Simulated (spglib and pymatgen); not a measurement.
A powder of MnCu₂SnS₄ is tetragonal.

Simulated powder pattern, Cu Kα1, λ = 1.54056 Å (kinematic, ideal powder, no thermal factors, no anomalous dispersion; the 18 strongest lines at most, above 1 %, up to 2θ = 90°):

```json
[
 {"2θ (°)": "18.06", "I/Imax (%)": "8.4"},
 {"2θ (°)": "28.20", "I/Imax (%)": "100"},
 {"2θ (°)": "29.55", "I/Imax (%)": "3.3"},
 {"2θ (°)": "32.49", "I/Imax (%)": "9.6"},
 {"2θ (°)": "33.04", "I/Imax (%)": "4.8"},
 {"2θ (°)": "37.42", "I/Imax (%)": "3.5"},
 {"2θ (°)": "44.49", "I/Imax (%)": "1.8"},
 {"2θ (°)": "46.62", "I/Imax (%)": "20"},
 {"2θ (°)": "47.02", "I/Imax (%)": "39"},
 {"2θ (°)": "55.38", "I/Imax (%)": "28"},
 {"2θ (°)": "56.09", "I/Imax (%)": "13"},
 {"2θ (°)": "58.32", "I/Imax (%)": "3.8"},
 {"2θ (°)": "68.05", "I/Imax (%)": "6.0"},
 {"2θ (°)": "69.32", "I/Imax (%)": "2.7"},
 {"2θ (°)": "75.22", "I/Imax (%)": "5.2"},
 {"2θ (°)": "75.83", "I/Imax (%)": "10"},
 {"2θ (°)": "86.82", "I/Imax (%)": "12"},
 {"2θ (°)": "87.71", "I/Imax (%)": "5.7"}
]
```

### Question
Index the lines and give the lattice centring and cell parameters.

### Answer
Centring I, a = b = 5.5063 Å, c = 10.8352 Å, α = β = γ = 90.00°. Lines: 18.06° (101), 28.20° (112), 29.55° (103), 32.49° (200), 33.04° (004), 37.42° (211), 44.49° (213), 46.62° (220), 47.02° (204), 55.38° (312), 56.09° (116), 58.32° (224), 68.05° (400), 69.32° (008), 75.22° (332), 75.83° (316), 86.82° (424), 87.71° (228). The structure behind the pattern has space group I-42m (No. 121); the lines alone need not fix it.

Coordinates from mp-19722 of the Materials Project (computed, not measured). (spglib and pymatgen; tolerance 0.01 Å.)
